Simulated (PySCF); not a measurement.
Gas-phase reaction: 3 Br2 + 2 trisilylamine = 3 SiH2Br2 + 2 N + 3 SiH4

Computed with PySCF and rigid-rotor harmonic-oscillator thermochemistry at 1 bar. † marks an energy on the PBE0/def2-TZVP geometry and frequencies; other levels use their own. MP2 and CCSD(T) freeze the core. 6-31G* has spherical d functions here. Open shells (unrestricted): N (multiplicity 4); the rest are closed-shell singlets. B3LYP is the form with VWN-RPA correlation. Br: all electrons, no relativistic terms. MP2 isn't extrapolated to the basis-set limit. CCSD(T) isn't extrapolated to the basis-set limit.

```csv
level,"ΔH°(298 K), kJ"
B3LYP/6-31G*,…
CCSD(T)/def2-SVP†,354
HF/6-31G*,-118
M06-2X/def2-TZVP†,542
MP2/def2-TZVPP†,…
PBE/def2-TZVP†,…
PBE0/def2-SVP†,469
r2SCAN/def2-TZVP†,…
ωB97X-V/def2-TZVP†,528
```

Question: Fill in the missing entries.

Answer: 
- B3LYP/6-31G*, ΔH°(298 K), kJ: 465
- MP2/def2-TZVPP†, ΔH°(298 K), kJ: 472
- PBE/def2-TZVP†, ΔH°(298 K), kJ: 582
- r2SCAN/def2-TZVP†, ΔH°(298 K), kJ: 479
